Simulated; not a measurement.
# W2NO2 MXene monolayer in a perpendicular field, part 2 of 4

Wanted: the out-of-plane response of the W2NO2 MXene monolayer. A positive field points along +c.

Plane-wave DFT, PBE-D3(BJ), built-in PAW.

So far. Step 2 (Relaxing the slab): The lattice constant a goes from 3.054 to 3.172 Å.

## Step 3: Atoms held, field 0

A sawtooth potential applies the field, turning back in the middle of the vacuum. With the dipole correction the typed value is the field outside the slab. The induced dipole is small, so the SCF threshold is tight.

The cell differs from the one that the last finished run ended in (c 40.557 → 22.162 Å).

input.yaml

```yaml
crystal:
  lattice:
    - [3.171545699, 0.0, 0.0]
    - [-1.5857728495, 2.7466391446, 0.0]
    - [0.0, 0.0, 22.1620108616]
  atoms:
    - { symbol: O, position: [0.3333333333, 0.6666666667, 0.4061003334] }
    - { symbol: W, position: [0.6666666667, 0.3333333333, 0.4532718033] }
    - { symbol: "N", position: [0.0, 0.0, 0.5] }
    - { symbol: W, position: [0.3333333333, 0.6666666667, 0.5467281967] }
    - { symbol: O, position: [0.6666666667, 0.3333333333, 0.5938996666] }
kpoints:
  mp_grid: { grid: [18, 18, 1] }
  band_path:
    path: [[0, 0, 0], [0.5, 0, 0], [0.33333333, 0.33333333, 0], [0, 0, 0]]
    npoints: 16
hamiltonian:
  xc: pbe
  dispersion: d3bj
scf:
  occupations: { method: fermi_dirac, width: 0.02585 }
  convergence: { dr2_threshold: 1.0e-10 }
efield:
  axis: 3
  dipole_correction: true
  ramp_position: 0.97
  ramp_width: 0.06
  amplitude: 0
output:
  dos: { projected: true, e_range: [-6, 5] }
  bader: true
  write_potential: true
  write_density: true
  volumetric_format: npy
  elf: true
```

Launch:

```sh
dft run input.yaml --threads 4 --pin off --max-ram 6144MiB --backend cpu --events-out ev --progress --plain --runs-dir out
```

Numbers of over 12 decimals in the logs are rounded to 6 here.

Log:

```text
[...]
Crystal: 5 atoms, lattice volume = 193.055 Å³
Basis set: ecut = 420 eV, 3795 PW (Γ)
Bands: 28, of which v1, the nominal top of the filled ones, is band 23 counted from 1 (22 counted from 0)
Symmetry: 6 space group operations
k-points: 37 of 324 (time reversal used)
[...]
SCF iter   1: F=—  HF=-22289.203808 eV  |F-HF|=—  |Δ(HF+E_count)|=         —  Δρ=5.80e-3  dr2=8.78e-2  ethr=1.77e-3  p=0.000 e·Å  D=6.99e-14 V/Å  ΔV_dip=-0.00 eV  dr2_dipole=1.15e-7  V_vac-E_F(+/−)=6.44/6.44 eV  ⟨swp⟩=11.7  Hψ=6518  notcnv=0
efield: sawtooth ramp at fractional position 0.9700 (set: `efield.ramp_position`, or a place that a band, a saddle search or an elastic batch's reference lends), width 0.0600; the density the first Hamiltonian is built on has a dipole p = 0.000 e·Å; the dipole correction subtracts the counter field D = 6.99e-14 V/Å, which shifts the + side's vacuum level by -0.00 eV against the − side's; the planar-averaged density in the ramp window peaks in size at 5.3e-6 e/Å³
[...]
SCF iter   2: F=—  HF=-22289.205494 eV  |F-HF|=—  |Δ(HF+E_count)|=   1.69e-3  Δρ=2.77e-3  dr2=3.25e-2  ethr=1.95e-4  p=0.000 e·Å  D=4.11e-5 V/Å  ΔV_dip=-0.00 eV  dr2_dipole=2.90e-7  V_vac-E_F(+/−)=5.28/5.28 eV  ⟨swp⟩=4.4  Hψ=2802  notcnv=0  defer=37
[...]
SCF iter   9: F=-22289.198501 eV  HF=-22289.198501 eV  |F-HF|=1.56e-10  |Δ(HF+E_count)|=   3.14e-9  Δρ=1.37e-7  dr2=3.39e-11  ethr=1.00e-12  p=-0.000 e·Å  D=-1.31e-7 V/Å  ΔV_dip=0.00 eV  dr2_dipole=2.44e-12  V_vac-E_F(+/−)=5.52/5.52 eV  ⟨swp⟩=11.8  Hψ=3833  notcnv=0
SCF 1 converged in 9 iterations: F = -22289.198501 eV  dr2 = 3.39e-11
[...]
NSCF: frozen V_eff on 49 k-points
efield: sawtooth ramp at fractional position 0.9700 (kept from the solve that this one continues, or follows in the run), width 0.0600; the density the first Hamiltonian is built on has a dipole p = -0.000 e·Å; the dipole correction subtracts the counter field D = -1.31e-7 V/Å, which shifts the + side's vacuum level by +0.00 eV against the − side's; the planar-averaged density in the ramp window peaks in size at 1.2e-6 e/Å³
[...]
SCF converged after 9 iterations
Free energy (F): -22289.198501 eV
[...]
Internal energy: -22289.192893 eV  (E = F + TS)
E sigma→0 (E₀):  -22289.195697 eV
Entropy (-TS):   -0.005608 eV (-1.122 meV/atom)
Fermi energy:    0.853680 eV
Dipole field:    D = 0.000002 V/Å  (p = 0.000002 e·Å, saw-weighted, corrected)
Work function:   Φ+ = 5.5187 eV   Φ− = 5.5187 eV
Levels:          The Fermi level and band energies are counted from a zero that moves with the ramp; work functions are not
[...]
--- Band table (eV; the first three rows and the last of 37) ---
  k-point 0: bands = [... 19 lower, -2.7668, -1.9258, -1.9258, 0.1028, 1.9596, 1.9596, 2.1364, 3.6152, ... 1 higher]
  k-point 1: bands = [... 19 lower, -2.6895, -1.7031, -1.6770, 0.0785, 1.9928, 2.0227, 2.1695, 3.5051, ... 1 higher]
  k-point 2: bands = [... 19 lower, -2.5709, -1.4650, -1.2397, 0.0911, 2.1057, 2.1614, 2.2772, 3.3233, ... 1 higher]
  k-point 36: bands = [... 19 lower, -3.8745, -0.1704, -0.1704, -0.0128, 2.7128, 2.7128, 3.3744, 5.0554, ... 1 higher]
--- Bader charges: 5 sites ---
  site symbol  charge [e]  shift [e]
     0      O     -1.1403     0.0006
     1      W      1.9408     0.0017
     2      N     -1.6009     0.0021
     3      W      1.9408     0.0017
     4      O     -1.1403     0.0006
  estimated error of the sums over rays = 5.0e-4 e
```

Wall time 15 s (4 threads of Intel Xeon 6975P-C (Granite Rapids), shared host); peak memory 0.76 GiB.

The column dr2 measures how far the density is from self-consistency, as an energy; F and HF (Harris–Foulkes) agree once it is small.

Numbers from this step:

```yaml
energy_at_zero_smearing: -22289.1957 eV
work_function_upper_face: 5.519 eV
dipole_along_the_normal: 2.14e-6 e·Å
```

Running mean over a fixed 2.5 Å (it still follows the layers) of the planar mean; the ramp of the sawtooth is left out. Electron's electrostatic potential energy less the Fermi level against z:

```
z (Å)  electron's electrostatic potential energy less the Fermi level (eV)
 2.95                                                                 5.52
 3.40                                                                 5.52
 3.84                                                                 5.52
 4.28                                                                 5.52
 4.73                                                                 5.52
 5.17                                                                 5.52
 5.61                                                                 5.52
 6.06                                                                 5.51
 6.50                                                                 5.49
 6.94                                                                 5.37
 7.39                                                                 4.67
 7.83                                                                 2.66
 8.27                                                               -0.426
 8.72                                                                -4.42
 9.16                                                                -8.64
 9.60                                                                -12.1
10.05                                                                -14.3
10.49                                                                -15.6
10.93                                                                -16.4
11.23                                                                -16.4
11.67                                                                -15.6
12.12                                                                -14.3
12.56                                                                -12.1
13.00                                                                -8.64
13.45                                                                -4.42
13.89                                                               -0.426
14.33                                                                 2.66
14.77                                                                 4.67
15.22                                                                 5.37
15.66                                                                 5.49
16.10                                                                 5.51
16.55                                                                 5.52
16.99                                                                 5.52
17.43                                                                 5.52
17.88                                                                 5.52
18.32                                                                 5.52
18.76                                                                 5.52
19.21                                                                 5.52
```

The density of states has structure finer than the step of the table below, so its rows give means over 0.25 eV, whole bins alone (the curve runs from -6 to 1.99 eV). Peaks (eV: height): -5.480: 8.80, -5.090: 9.21, -4.980: 8.52, -2.250: 14.4, 1.420: 10.2, 1.470: 11.1, 1.970: 8.94.

Density of states against energy, zero at the Fermi level; means over each step:

```
energy (eV)  density of states (states/eV a cell)
      -5.75                                  3.00
      -5.50                                  4.36
      -5.25                                  4.28
      -5.00                                  7.23
      -4.75                                  3.83
      -4.50                                  2.54
      -4.25                                  2.29
      -4.00                                  2.54
      -3.75                                  3.28
      -3.50                                  1.30
      -3.25                                0.0890
      -3.00                                     0
      -2.75                                0.0653
      -2.50                                 0.935
      -2.25                                  4.65
      -2.00                                  1.57
      -1.75                                  1.23
      -1.50                                  1.10
      -1.25                                  1.19
      -1.00                                  2.05
      -0.75                                  2.01
      -0.50                                  2.07
      -0.25                                  2.32
       0.00                                  2.83
       0.25                                  2.05
       0.50                                     0
       0.75                                     0
       1.00                                0.0441
       1.25                                  1.78
       1.50                                  8.11
       1.75                                  6.45
```

Projected DOS per atom over height of the atomic layer and energy from the Fermi level. Layers: O W N W O from below.

Ten even steps from '0' (0.00 states/eV) to '9' (2.87 states/eV), each cell a mean:
```
09190
09190
00000
00000
00000
04140
03030
02020
01010
01010
01010
13031
00000
00000
00000
20102
30103
20102
41114
81118
51015
31013
```
Columns: height of the atomic layer (Å) from 9 to 13.2; rows upwards: energy from the Fermi level (eV) from -5.96 to 1.96.

The electronic bands at the labelled points (eV, zero at the Fermi level):

```
  point  band 20  band 21  band 22  band 23  band 24  band 25  band 26  band 27
      Γ    -3.62    -2.78    -2.78    -0.75     1.11     1.11     1.28     2.76
halfway    -3.89    -2.30    -1.12    -0.20     1.39     1.90     1.95     2.77
      M    -3.75    -2.40    -0.10     0.11     1.30     1.63     1.73     3.76
halfway    -3.97    -1.85    -0.39    -0.34     1.51     1.92     1.99     3.67
      K    -4.73    -1.02    -1.02    -0.87     1.86     1.86     2.52     4.20
halfway    -3.89    -2.12    -1.26     0.13     1.61     1.69     1.90     2.73
      Γ    -3.62    -2.78    -2.78    -0.75     1.11     1.11     1.28     2.76
```

ELF in the ca plane at fractional y = 0.333, with atoms of W and O within 0.2 Å of it. It is the smooth field of the valence electrons, not physical close to the nuclei.

Values, 5 rows by 16 columns, each cell a mean:
```
0.00 0.00 0.00 0.00 0.00 0.00 0.03 0.16 0.51 0.36 0.21 0.60 0.68 0.16 0.00 0.00
0.00 0.00 0.00 0.00 0.00 0.00 0.02 0.21 0.46 0.49 0.23 0.61 0.78 0.28 0.01 0.00
0.00 0.00 0.00 0.00 0.00 0.00 0.04 0.18 0.51 0.37 0.21 0.60 0.67 0.16 0.00 0.00
0.00 0.00 0.00 0.00 0.00 0.01 0.15 0.46 0.22 0.36 0.25 0.22 0.16 0.02 0.00 0.00
0.00 0.00 0.00 0.00 0.00 0.01 0.15 0.47 0.21 0.37 0.25 0.20 0.14 0.02 0.00 0.00
```
Columns run along c (16.0 Å, from fractional 0.07 to 0.79 of the cell), rows up along a (3.2 Å). Atoms in or near the plane, at fractional coordinates: W at (0.45, 0.67), O at (0.59, 0.67).

Electrostatic potential energy in the ca plane at fractional y = 0.333, with atoms of W and O within 0.2 Å of it. With pseudopotentials it is smooth inside the atoms' cores, unlike the true potential.

Values in eV, 5 rows by 16 columns, each cell a mean:
```
  6   6   6   6   6   6   6  -2 -35 -20  -3 -12  -2   6   6   6
  6   6   6   6   6   6   5  -7 -47 -32   0 -31 -17   6   6   6
  6   6   6   6   6   6   6  -2 -35 -20  -3 -13  -2   6   6   6
  6   6   6   6   6   6   6   2  -5  -4 -13  -7   4   6   6   6
  6   6   6   6   6   6   6   2  -4  -4 -13  -7   4   6   6   6
```
Columns run along c (16.0 Å, from fractional 0.07 to 0.79 of the cell; values clipped at the 3rd and 97th percentile), rows up along a (3.2 Å). Atoms in or near the plane, at fractional coordinates: W at (0.45, 0.67), O at (0.59, 0.67).

Valence density in the ca plane at fractional y = 0.333, with atoms of W and O within 0.2 Å of it. It is the smooth field of the valence electrons, not physical close to the nuclei.

Values in e/Å³, 5 rows by 16 columns, each cell a mean:
```
0.0 0.0 0.0 0.0 0.0 0.0 0.2 2.4 1.2 0.3 1.3 0.7 0.0 0.0 0.0 0.0
0.0 0.0 0.0 0.0 0.0 0.0 0.4 4.4 2.5 0.3 3.8 2.4 0.0 0.0 0.0 0.0
0.0 0.0 0.0 0.0 0.0 0.0 0.2 2.5 1.3 0.3 1.4 0.8 0.0 0.0 0.0 0.0
0.0 0.0 0.0 0.0 0.0 0.0 0.3 0.4 0.5 0.7 0.4 0.1 0.0 0.0 0.0 0.0
0.0 0.0 0.0 0.0 0.0 0.0 0.3 0.4 0.5 0.7 0.4 0.1 0.0 0.0 0.0 0.0
```
Columns run along c (16.0 Å, from fractional 0.12 to 0.84 of the cell), rows up along a (3.2 Å). Atoms in or near the plane, at fractional coordinates: W at (0.45, 0.67), O at (0.59, 0.67).

The work function of the upper face is 5.52 eV.

## Step 4: Single point, field 0.1 V/Å

Edit input.yaml of step 3 so:

```diff
@@ -27,6 +27,4 @@
   ramp_width: 0.06
-  amplitude: 0
+  amplitude: 0.1
 output:
-  dos: { projected: true, e_range: [-6, 5] }
-  bader: true
   write_potential: true
@@ -34,2 +32 @@
   volumetric_format: npy
-  elf: true
```

Log:

```text
[...]
Crystal: 5 atoms, lattice volume = 193.055 Å³
Basis set: ecut = 420 eV, 3795 PW (Γ)
Bands: 28, of which v1, the nominal top of the filled ones, is band 23 counted from 1 (22 counted from 0)
Symmetry: 6 space group operations
k-points: 37 of 324 (time reversal used)
[...]
k-point 0: bands = [... 19 lower, -2.7669, -1.9260, -1.9260, 0.1026, 1.9594, 1.9594, 2.1361, 3.6150, ... 1 higher]
  k-point 1: bands = [... 19 lower, -2.6896, -1.7033, -1.6772, 0.0783, 1.9926, 2.0224, 2.1693, 3.5046, ... 1 higher]
  k-point 2: bands = [... 19 lower, -2.5710, -1.4653, -1.2400, 0.0908, 2.1054, 2.1610, 2.2770, 3.3227, ... 1 higher]
  k-point 36: bands = [... 19 lower, -3.8722, -0.1722, -0.1690, -0.0130, 2.7124, 2.7127, 3.3742, 5.0526, ... 1 higher]
[key lines of the parts left out:]
SCF converged after 11 iterations
Free energy (F): -22289.199741 eV
Fermi energy:    0.853441 eV
Dipole field:    D = 0.023244 V/Å  (p = 0.024799 e·Å, saw-weighted, corrected)
```

It took 5.5 s on 4 threads; peak memory 0.71 GiB; 21 s of CPU time.

The dipole is 0.0248 e·Å.

## Step 5: Atoms held, field -0.1 V/Å

Edit input.yaml of step 4 so:

```diff
@@ -27,3 +27,3 @@
   ramp_width: 0.06
-  amplitude: 0.1
+  amplitude: -0.1
 output:
```

Log:

```text
[...]
Crystal: 5 atoms, lattice volume = 193.055 Å³
Basis set: ecut = 420 eV, 3795 PW (Γ)
Bands: 28, of which v1, the nominal top of the filled ones, is band 23 counted from 1 (22 counted from 0)
Symmetry: 6 space group operations
k-points: 37 of 324 (time reversal used)
[...]
k-point 0: bands = [... 19 lower, -2.7669, -1.9260, -1.9260, 0.1026, 1.9594, 1.9594, 2.1361, 3.6150, ... 1 higher]
  k-point 1: bands = [... 19 lower, -2.6896, -1.7033, -1.6772, 0.0783, 1.9926, 2.0224, 2.1693, 3.5046, ... 1 higher]
  k-point 2: bands = [... 19 lower, -2.5710, -1.4653, -1.2400, 0.0908, 2.1054, 2.1610, 2.2770, 3.3227, ... 1 higher]
  k-point 36: bands = [... 19 lower, -3.8722, -0.1722, -0.1690, -0.0130, 2.7124, 2.7127, 3.3742, 5.0526, ... 1 higher]
[key lines of the parts left out:]
SCF converged after 11 iterations
Free energy (F): -22289.199741 eV
Fermi energy:    0.853441 eV
Dipole field:    D = -0.023244 V/Å  (p = -0.024799 e·Å, saw-weighted, corrected)
```

Wall time 5.5 s (4 threads); peak memory 0.71 GiB.

The dipole is -0.0248 e·Å.

## Step 6: Atoms held, field 0.5 V/Å

Edit input.yaml of step 5 so:

```diff
@@ -27,3 +27,3 @@
   ramp_width: 0.06
-  amplitude: -0.1
+  amplitude: 0.5
 output:
```

Log:

```text
[...]
Crystal: 5 atoms, lattice volume = 193.055 Å³
Basis set: ecut = 420 eV, 3795 PW (Γ)
Bands: 28, of which v1, the nominal top of the filled ones, is band 23 counted from 1 (22 counted from 0)
Symmetry: 6 space group operations
k-points: 37 of 324 (time reversal used)
[...]
k-point 0: bands = [... 19 lower, -2.7692, -1.9316, -1.9316, 0.0967, 1.9537, 1.9537, 2.1303, 3.6093, ... 1 higher]
  k-point 1: bands = [... 19 lower, -2.6923, -1.7089, -1.6828, 0.0725, 1.9869, 2.0162, 2.1640, 3.4913, ... 1 higher]
  k-point 2: bands = [... 19 lower, -2.5742, -1.4707, -1.2456, 0.0851, 2.0998, 2.1533, 2.2730, 3.3067, ... 1 higher]
  k-point 36: bands = [... 19 lower, -3.8590, -0.1844, -0.1681, -0.0188, 2.7060, 2.7077, 3.3684, 5.0366, ... 1 higher]
[key lines of the parts left out:]
SCF converged after 12 iterations
Free energy (F): -22289.229512 eV
Fermi energy:    0.847612 eV
Dipole field:    D = 0.116299 V/Å  (p = 0.124078 e·Å, saw-weighted, corrected)
```

The job ended after 5.6 s (4 threads; peak memory 0.72 GiB).

The dipole is 0.124 e·Å.

## Step 7: Single point, field -0.3 V/Å

Edit input.yaml of step 6 so:

```diff
@@ -27,4 +27,6 @@
   ramp_width: 0.06
-  amplitude: 0.5
+  amplitude: -0.3
 output:
+  dos: { projected: true, e_range: [-6, 5] }
+  bader: true
   write_potential: true
@@ -32 +34,2 @@
   volumetric_format: npy
+  elf: true
```

Log:

```text
[...]
Crystal: 5 atoms, lattice volume = 193.055 Å³
Basis set: ecut = 420 eV, 3795 PW (Γ)
Bands: 28, of which v1, the nominal top of the filled ones, is band 23 counted from 1 (22 counted from 0)
Symmetry: 6 space group operations
k-points: 37 of 324 (time reversal used)
[...]
k-point 36: bands = [... 19 lower, -3.8664, -0.1774, -0.1676, -0.0149, 2.7102, 2.7111, 3.3723, 5.0456, ... 1 higher]
--- Bader charges: 5 sites ---
  site symbol  charge [e]  shift [e]
     0      O     -1.1314     0.0006
     1      W      1.9472     0.0017
     2      N     -1.6009     0.0021
     3      W      1.9342     0.0017
     4      O     -1.1492     0.0006
  estimated error of the sums over rays = 4.9e-4 e
[key lines of the parts left out:]
SCF converged after 12 iterations
Free energy (F): -22289.209663 eV
Fermi energy:    0.851508 eV
Dipole field:    D = -0.069755 V/Å  (p = -0.074421 e·Å, saw-weighted, corrected)
```

Wall time 16 s (4 threads); peak memory 0.73 GiB.

The dipole is -0.0744 e·Å.

(Continued in part 3 of 4.)

[Logs are printed without paths, hosts, clocks, repeated set-up lines and the standing remarks that a program may print on its own settings, such as how far it seeks lower states.]

[Hosts, paths, dates, database ids (printed as entryN), source tags and the programs' standing remarks are cut or masked in the printed files.]

[Maps of the electrostatic potential energy from the program leave out the sawtooth potential of an applied field or a dipole correction, so their vacuum need not be flat; planar profiles and work functions include it.]

[The density of states shown here was stored with 400 of the rows of the run's finer table, so its peaks can read low, often by over a quarter, or be missed, and its means over a window can be off by a tenth or more.]
